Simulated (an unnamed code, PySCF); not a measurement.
Gas-phase reaction in SMILES: [Cl][Bi][Cl] → [Cl][Bi][Cl] as singlet, charge -1 (an electron is taken up)
Geometries: B3LYP-D3(BJ)/def2-TZVP minima from the unnamed code. Unstable Hartree-Fock reference: [Cl][Bi][Cl] as singlet, charge -1.

Wanted: adiabatic electron affinity (0 K, with B3LYP-D3(BJ) harmonic zero-point energies), positive where the reaction releases energy, in eV. Valence correlation only, unless marked. UHF or UKS for open shells. Spin-orbit coupling is left out. The frozen core is the preceding noble-gas configuration, with the filled d and f shells of earlier blocks. In def2 rows, elements after Kr have scalar-relativistic effective core potentials. Anions need diffuse functions: def2-D sets add few; the other sets have none. 

```json
[
 {"level": "HF/def2-QZVPP", "program": "unnamed code", "adiabatic electron affinity (eV)": "1.10"},
 {"level": "HF-D3(BJ)/def2-TZVPD", "program": "PySCF + dftd3", "adiabatic electron affinity (eV)": "1.06"},
 {"level": "PBE-D4/def2-TZVPD", "program": "unnamed code + dftd4", "adiabatic electron affinity (eV)": "1.72"},
 {"level": "BLYP-D3(BJ)/def2-TZVPD", "program": "unnamed code + dftd3", "adiabatic electron affinity (eV)": "1.73"},
 {"level": "BP86-D3(BJ)/def2-TZVPD", "program": "PySCF + dftd3", "adiabatic electron affinity (eV)": "1.86"},
 {"level": "M06-L-D4/def2-TZVPD", "program": "PySCF + dftd4", "adiabatic electron affinity (eV)": "1.71"},
 {"level": "PBE0-D4/def2-TZVP", "program": "unnamed code + dftd4", "adiabatic electron affinity (eV)": "1.65"},
 {"level": "PBE0/def2-TZVPD", "program": "unnamed code", "adiabatic electron affinity (eV)": "1.75"},
 {"level": "TPSSh-D4/def2-TZVPD", "program": "PySCF + dftd4", "adiabatic electron affinity (eV)": "1.74"},
 {"level": "r2SCAN0-D4/def2-TZVPD", "program": "unnamed code + dftd4", "adiabatic electron affinity (eV)": "1.72"},
 {"level": "HSE06-D3(BJ)/def2-TZVPD", "program": "unnamed code + dftd3", "adiabatic electron affinity (eV)": "1.74"},
 {"level": "LC-wPBE-D3(BJ)/def2-TZVPD", "program": "unnamed code + dftd3", "adiabatic electron affinity (eV)": "1.81"},
 {"level": "LC-wPBE-D4/def2-TZVPD", "program": "unnamed code + dftd4", "adiabatic electron affinity (eV)": "1.81"},
 {"level": "wB97M-V/def2-TZVPD", "program": "unnamed code", "adiabatic electron affinity (eV)": "1.87"},
 {"level": "B2GP-PLYP/def2-TZVPD", "program": "unnamed code", "adiabatic electron affinity (eV)": "1.79"},
 {"level": "B2PLYP-D3(BJ)/def2-TZVPD", "program": "unnamed code + dftd3", "adiabatic electron affinity (eV)": "1.79"},
 {"level": "MP2/def2-SVPD", "program": "unnamed code", "adiabatic electron affinity (eV)": "1.71"},
 {"level": "SCS-MP2/def2-SVPD", "program": "unnamed code", "adiabatic electron affinity (eV)": "1.72"},
 {"level": "SCS-MP2/def2-TZVPPD", "program": "unnamed code", "adiabatic electron affinity (eV)": "1.72"},
 {"level": "CCSD(T)/def2-TZVPPD", "program": "unnamed code", "adiabatic electron affinity (eV)": "1.77"}
]
```
